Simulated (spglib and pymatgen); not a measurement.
Space group Cmcm (No. 63); a = 4.4234 Å, b = 10.7325 Å, c = 8.1648 Å, α = β = γ = 90.00°

```
atom  site  symmetry       x       y       z
----  ----  --------  ------  ------  ------
Sr      4c       m2m  0.0000  0.0623  0.7500
Cd      8f       m..  0.0000  0.6496  0.0555
Pd      4c       m2m  0.0000  0.2221  0.2500
```

In the conventional cell, repeated periodically, the Cd atom at (0.0000, 0.6496, 0.0555) of the first cell is replaced by Sc; no atom relaxes.

What space group results, and how do the sites split?

Monoclinic, point group m (order 2, from 8), Pearson symbol mP16. Sites in one of the equivalent settings:

Space group Pm (No. 6); a = 8.1648 Å, b = 4.4234 Å, c = 10.7325 Å, α = 90.00°, β = 90.00°, γ = 90.00°

```
atom  site  symmetry       x       y       z
----  ----  --------  ------  ------  ------
Sr      1a         m  0.2500  0.0000  0.9377
Sr      1b         m  0.7500  0.5000  0.5623
Cd      1a         m  0.0555  0.0000  0.6496
Cd      1b         m  0.9445  0.5000  0.8504
Cd      1b         m  0.5555  0.5000  0.8504
Cd      1a         m  0.4445  0.0000  0.6496
Pd      1b         m  0.2500  0.5000  0.7221
Pd      1a         m  0.7500  0.0000  0.7779
Sr      1b         m  0.2500  0.5000  0.4377
Sr      1a         m  0.7500  0.0000  0.0623
Cd      1b         m  0.0555  0.5000  0.1496
Sc      1a         m  0.9445  0.0000  0.3504
Cd      1a         m  0.5555  0.0000  0.3504
Cd      1b         m  0.4445  0.5000  0.1496
Pd      1a         m  0.2500  0.0000  0.2221
Pd      1b         m  0.7500  0.5000  0.2779
```

Structure: Materials Project mp-1078825, relaxed with DFT. (spglib and pymatgen; tolerance 0.01 Å.)
